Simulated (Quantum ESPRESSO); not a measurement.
# Collinear magnetic orders of EuS with Quantum ESPRESSO

A self-consistent run ends on one state, which hangs on the start. Several orders of EuS are started in Quantum ESPRESSO and their energies compared.

Method: PBE with U = 6 eV on Eu f (atomic projectors); plane waves with SSSP 1.3 efficiency PBE potentials, no spin-orbit coupling, in Quantum ESPRESSO 7.5.

The database entry behind the starting cell differs from later determinations by our own check (0.1 to 0.3 % short, probably kX units), so it need not match the best structure at ambient conditions.

## 1. The starting structure

It takes space group Fm-3m (No. 225, cubic). Conventional cell: a = 5.957 Å, b = 5.957 Å, c = 5.957 Å, α = 90.00°, β = 90.00°, γ = 90.00°. Nearest to Eu lie 6 S at 2.98 Å. S has 6 Eu at 2.98 Å nearest. Farther neighbours and most contacts between anions are not listed.

As a file:

```cif
data_structure
_symmetry_space_group_name_H-M 'P 1'
_symmetry_Int_Tables_number 1
_cell_length_a 4.2122
_cell_length_b 4.2122
_cell_length_c 4.2122
_cell_angle_alpha 60.000
_cell_angle_beta 60.000
_cell_angle_gamma 60.000
_cell_volume 52.85
loop_
_atom_site_label
_atom_site_type_symbol
_atom_site_fract_x
_atom_site_fract_y
_atom_site_fract_z
_atom_site_occupancy
Eu1 Eu 0.00000 0.00000 0.00000 1
S2 S 0.50000 0.50000 0.50000 1
```

The cell comes from the Crystallography Open Database.

## 2. Run 1, typed as ferro +

The signs are those of the starting moments on the seeded atoms, the atoms that are given a moment.

pw.in reads:

```
&CONTROL
  calculation = 'scf'
  prefix = 'pwscf'
  outdir = './tmp'
  pseudo_dir = './pseudo'
  disk_io = 'nowf'
/
&SYSTEM
  ibrav = 0
  celldm(1) = 8
  nat = 2
  ntyp = 2
  ecutwfc = 50
  ecutrho = 400
  nbnd = 22
  occupations = 'smearing'
  smearing = 'fd'
  degauss = 0.00367493
  nspin = 2
  starting_magnetization(1) = 0.4118
  starting_magnetization(2) = 0
/
&ELECTRONS
  conv_thr = 4d-09
  electron_maxstep = 150
  mixing_beta = 0.3
/
ATOMIC_SPECIES
Eu    151.9640 Eu.paw.z_17.atompaw.wentzcovitch.v1.2.upf
S      32.0600 s_pbe_v1.4.uspp.F.UPF
CELL_PARAMETERS alat
   0.0000000000000    0.7035686577747    0.7035686577747
   0.7035686577747    0.0000000000000    0.7035686577747
   0.7035686577747    0.7035686577747    0.0000000000000
ATOMIC_POSITIONS crystal
Eu      0.0000000000    0.0000000000    0.0000000000
S       0.5000000000    0.5000000000    0.5000000000
K_POINTS automatic
8 8 8 0 0 0
HUBBARD {atomic}
U Eu-4f 6.0000
```

The run is started by

```
$ OMP_NUM_THREADS=1 mpirun -n 4 pw.x -nk 4 -in pw.in > pw.out
```

What it wrote:

```text
Program PWSCF v.7.5 starts

     file Eu.paw.z_17.atompaw.wentzcovitch.v1.2.upf: wavefunction(s)  6S 0P 5D 0D 4F 0F renormalized
     Message from routine setup:
     using ibrav=0 with symmetry is DISCOURAGED, use correct ibrav instead

     K-points division:     npool     =       4
     Subspace diagonalization in iterative solution of the eigenvalue problem:

     G-vector sticks info
     --------------------
     sticks:   dense  smooth     PW     G-vecs:    dense   smooth      PW
     Sum        1759     859    253                48119    16889    2741

     Using Slab Decomposition

     bravais-lattice index     =            0
     lattice parameter (alat)  =       8.0000  a.u.
     unit-cell volume          =     356.6313 (a.u.)^3
     number of atoms/cell      =            2
     number of atomic types    =            2
     number of electrons       =        23.00
     number of Kohn-Sham states=           22
     kinetic-energy cutoff     =      50.0000  Ry
     charge density cutoff     =     400.0000  Ry
     scf convergence threshold =      4.0E-09
     mixing beta               =       0.3000
     number of iterations used =            8  plain     mixing
     Exchange-correlation=  SLA  PW   PBX  PBC
                           (   1   4   3   4   0   0   0)
     Hubbard projectors: atomic
     Hubbard parameters of DFT+U (Dudarev formulation) in eV:
     U(Eu-4f) =  6.0000

     Internal variables: lda_plus_u =T, lda_plus_u_kind = 0

     Internal variables: orbital_resolved =F, hub_pot_fix =F, apply_U = F

     celldm(1)=   8.000000  celldm(2)=   0.000000  celldm(3)=   0.000000
     celldm(4)=   0.000000  celldm(5)=   0.000000  celldm(6)=   0.000000

     crystal axes: (cart. coord. in units of alat)
               a(1) = (   0.000000   0.703569   0.703569 )
               a(2) = (   0.703569   0.000000   0.703569 )
               a(3) = (   0.703569   0.703569   0.000000 )

     reciprocal axes: (cart. coord. in units 2 pi/alat)
               b(1) = ( -0.710663  0.710663  0.710663 )
               b(2) = (  0.710663 -0.710663  0.710663 )
               b(3) = (  0.710663  0.710663 -0.710663 )

     PseudoPot. # 1 for Eu read from file:
     Eu.paw.z_17.atompaw.wentzcovitch.v1.2.upf
     Pseudo is Projector augmented-wave + core cor, Zval = 17.0
     Generated using ATOMPAW code
     Shape of augmentation charge: BESSEL
     Using radial grid of 1109 points,  8 beta functions with:
                l(1) =   0
                l(2) =   0
                l(3) =   1
                l(4) =   1
                l(5) =   2
                l(6) =   2
                l(7) =   3
                l(8) =   3
     Q(r) pseudized with 0 coefficients

     PseudoPot. # 2 for S  read from file:
     s_pbe_v1.4.uspp.F.UPF
     Pseudo is Ultrasoft + core correction, Zval =  6.0
     Generated by new atomic code, or converted to UPF format
     Using radial grid of  907 points,  6 beta functions with:
                l(1) =   0
                l(2) =   0
                l(3) =   1
                l(4) =   1
                l(5) =   2
                l(6) =   2
     Q(r) pseudized with  8 coefficients,  rinner =    1.300   1.300   1.300
                                                       1.300   1.300

     atomic species   valence    mass     pseudopotential
     Eu               17.00   151.96400     Eu( 1.00)
     S                 6.00    32.06000     S ( 1.00)

     Starting magnetic structure
     atomic species   magnetization
     Eu              0.412
     S               0.000

     48 Sym. Ops., with inversion, found

   Cartesian axes

     site n.     atom                  positions (alat units)
         1        Eu     tau(   1) = (   0.0000000   0.0000000   0.0000000  )
         2        S      tau(   2) = (   0.7035687   0.7035687   0.7035687  )

     number of k points=    29  Fermi-Dirac smearing, width (Ry)=  0.0037
                       cart. coord. in units 2pi/alat
        k(    1) = (   0.0000000   0.0000000   0.0000000), wk =   0.0019531
        k(    2) = (   0.0888328   0.0888328  -0.0888328), wk =   0.0156250
        k(    3) = (   0.1776657   0.1776657  -0.1776657), wk =   0.0156250
        k(    4) = (   0.2664985   0.2664985  -0.2664985), wk =   0.0156250
        k(    5) = (  -0.3553313  -0.3553313   0.3553313), wk =   0.0078125
        [... 24 further k-points ...]

     Dense  grid:    48119 G-vectors     FFT dimensions: (  54,  54,  54)

     Smooth grid:    16889 G-vectors     FFT dimensions: (  36,  36,  36)

     Generating pointlists ...
     new r_m :   0.2902 (alat units)  2.3218 (a.u.) for type    1
     new r_m :   0.2902 (alat units)  2.3218 (a.u.) for type    2

     Initial potential from superposition of free atoms

     starting charge      22.9952, renormalised to      23.0000

     STARTING HUBBARD OCCUPATIONS:

     =================== HUBBARD OCCUPATIONS ===================
     ------------------------ ATOM    1 ------------------------
     Tr[ns(  1)] (up, down, total) =   6.00000  0.00000  6.00000
     Atomic magnetic moment for atom   1 =   6.00000
     [... lines left out ...]
     Number of occupied Hubbard levels =    6.0000

     Atomic wfc used for Hubbard projectors are NOT orthogonalized

     Starting wfcs are   36 randomized atomic wfcs
     Checking if some PAW data can be deallocated...

     Self-consistent Calculation

     iteration #  1     ecut=    50.00 Ry     beta= 0.30
     Davidson diagonalization with overlap
     ethr =  1.00E-02,  avg # of iterations =  6.5

     =================== HUBBARD OCCUPATIONS ===================
     ------------------------ ATOM    1 ------------------------
     Tr[ns(  1)] (up, down, total) =   7.00081  0.01956  7.02037
     Atomic magnetic moment for atom   1 =   6.98125
     [... lines left out ...]
     Number of occupied Hubbard levels =    7.0204

     total energy              =    -666.77477518 Ry
     estimated scf accuracy    <       0.54041077 Ry

     total magnetization       =     7.00 Bohr mag/cell
     absolute magnetization    =     7.29 Bohr mag/cell

     iteration #  2     ecut=    50.00 Ry     beta= 0.30
     Davidson diagonalization with overlap
     ethr =  2.35E-03,  avg # of iterations =  2.1

     total energy              =    -666.87951206 Ry
     estimated scf accuracy    <       0.12282818 Ry

     total magnetization       =     7.00 Bohr mag/cell
     absolute magnetization    =     7.25 Bohr mag/cell

     iteration #  3     ecut=    50.00 Ry     beta= 0.30
     Davidson diagonalization with overlap
     ethr =  5.34E-04,  avg # of iterations =  4.1

     total energy              =    -666.91401120 Ry
     estimated scf accuracy    <       0.02688294 Ry

     total magnetization       =     7.00 Bohr mag/cell
     absolute magnetization    =     7.20 Bohr mag/cell

     [... further iterations left out ...]

     iteration # 11     ecut=    50.00 Ry     beta= 0.30
     Davidson diagonalization with overlap
     ethr =  2.04E-08,  avg # of iterations =  2.5

     total energy              =    -666.92378142 Ry
     estimated scf accuracy    <       0.00000073 Ry

     total magnetization       =     7.00 Bohr mag/cell
     absolute magnetization    =     7.14 Bohr mag/cell

     iteration # 12     ecut=    50.00 Ry     beta= 0.30
     Davidson diagonalization with overlap
     ethr =  3.17E-09,  avg # of iterations =  1.6

     total energy              =    -666.92378157 Ry
     estimated scf accuracy    <       0.00000004 Ry

     total magnetization       =     7.00 Bohr mag/cell
     absolute magnetization    =     7.14 Bohr mag/cell

     iteration # 13     ecut=    50.00 Ry     beta= 0.30
     Davidson diagonalization with overlap
     ethr =  1.54E-10,  avg # of iterations =  4.6

     total energy              =    -666.92378159 Ry
     estimated scf accuracy    <       0.00000001 Ry

     total magnetization       =     7.00 Bohr mag/cell
     absolute magnetization    =     7.14 Bohr mag/cell

     iteration # 14     ecut=    50.00 Ry     beta= 0.30
     Davidson diagonalization with overlap
     ethr =  4.93E-11,  avg # of iterations =  2.4

     Magnetic moment per site  (integrated on atomic sphere of radius R)
     atom   1 (R=0.290)  charge= 14.6827  magn=  6.8521
     atom   2 (R=0.290)  charge=  5.5175  magn= -0.0669

     End of self-consistent calculation

     =================== HUBBARD OCCUPATIONS ===================
     ------------------------ ATOM    1 ------------------------
     Tr[ns(  1)] (up, down, total) =   6.92944  0.01392  6.94335
     Atomic magnetic moment for atom   1 =   6.91552
     [... lines left out ...]
     Number of occupied Hubbard levels =    6.9434

     [... lines left out ...]
     the Fermi energy is     9.5829 ev

!    total energy              =    -666.92378160 Ry
     estimated scf accuracy    <          3.5E-10 Ry
     smearing contrib. (-TS)   =      -0.00000973 Ry
     internal energy E=F+TS    =    -666.92377187 Ry

     The total energy is F=E-TS. E is the sum of the following terms:
     one-electron contribution =     -88.62850971 Ry
     hartree contribution      =      60.48069562 Ry
     xc contribution           =     -29.96623170 Ry
     ewald contribution        =    -152.11607848 Ry
     Hubbard energy            =       0.01845642 Ry
     one-center paw contrib.   =    -456.71210402 Ry

     total magnetization       =     7.00 Bohr mag/cell
     absolute magnetization    =     7.14 Bohr mag/cell

     convergence has been achieved in  14 iterations

=------------------------------------------------------------------------------=
   JOB DONE.
=------------------------------------------------------------------------------=
```

It took 33 s on 4 MPI ranks of Intel Xeon Platinum 8375C at 2.90GHz (Ice Lake), shared host; peak memory 0.99 GiB; 2.2 min of CPU time.

Spin moment in the atom's sphere by atom:

```tsv
atom	spin moment in the atom's sphere (μB)
Eu1	6.85
S2	-0.07
```

This step gave:

```yaml
smearing_term_ts: 1.32e-4 eV
magnetization: 7 μB
absolute_magnetization: 7.141 μB
final_state: ferromagnetic
```

Spin density in the ac plane of the conventional cell at fractional y = 0.000, with atoms of Eu and S within 0.2 Å of it.

Ten even steps from '_' (0.0 e/Å³) to '@' (8.2 e/Å³), each cell a mean:
```
%%==__________________________::**
::..____________________________::
__________________________________
__________________________________
__________________________________
__________________________________
______________..::::______________
______________==%%**::____________
____________..++@@%%::____________
______________::++==..____________
________________..________________
__________________________________
__________________________________
__________________________________
..________________________________
++::__________________________..==
@@++..________________________::%%
```
Columns run along a (6.0 Å), rows up along c (6.0 Å), edges of the conventional cell, whose origin can differ from the input's. Atoms in or near the plane, at fractional coordinates: Eu at (0.00, 0.00), Eu at (0.50, 0.50), S at (0.50, 0.00), S at (0.00, 0.50).

Valence density in the ac plane of the conventional cell at fractional y = 0.000, with atoms of Eu and S within 0.2 Å of it. It is the smooth field of the valence electrons, not physical close to the nuclei.

Values in units of 1e0 e/Å³, 9 rows by 16 columns, each cell a mean:
```
 7.0  4.1  1.2  0.2  0.2  0.4  0.9  0.9  0.9  1.0  0.6  0.3  0.2  0.6  2.5  6.0
 0.8  0.5  0.2  0.1  0.1  0.2  0.3  0.4  0.5  0.4  0.2  0.1  0.1  0.1  0.3  0.6
 0.3  0.3  0.1  0.1  0.1  0.1  0.2  0.3  0.4  0.3  0.1  0.1  0.1  0.1  0.2  0.3
 0.9  0.9  0.5  0.2  0.1  0.4  1.7  4.1  4.8  2.8  0.8  0.2  0.2  0.4  0.7  0.9
 0.9  0.9  0.8  0.3  0.2  0.8  3.7  8.6 10.0  5.9  1.7  0.3  0.2  0.5  1.0  0.8
 0.9  0.7  0.4  0.2  0.1  0.3  1.0  2.5  2.9  1.7  0.5  0.1  0.1  0.3  0.6  0.8
 0.2  0.2  0.1  0.1  0.1  0.1  0.1  0.2  0.3  0.2  0.1  0.1  0.1  0.1  0.2  0.2
 1.6  0.9  0.3  0.1  0.1  0.2  0.4  0.6  0.7  0.5  0.3  0.1  0.1  0.2  0.6  1.3
 8.9  5.2  1.5  0.3  0.2  0.5  1.0  0.9  1.0  1.0  0.7  0.3  0.2  0.7  3.2  7.6
```
Columns run along a (6.0 Å), rows up along c (6.0 Å), edges of the conventional cell, whose origin can differ from the input's. Atoms in or near the plane, at fractional coordinates: Eu at (0.00, 0.00), Eu at (0.50, 0.50), S at (0.50, 0.00), S at (0.00, 0.50).

(Continued in part 2 of 2.)

[Logs and program files are shortened in this print: banners, set-up blocks, solver, clock and traceback lines can be left out without a mark of their own.]

[Logs are printed without paths, hosts, clocks, repeated set-up lines and the standing remarks that a program may print on its own settings, such as how far it seeks lower states.]

[Hosts, paths, dates, database ids (printed as entryN), source tags and the programs' standing remarks are cut or masked in the printed files.]

[Where a cell is said to come from a database of computed structures, the database is the Materials Project.]
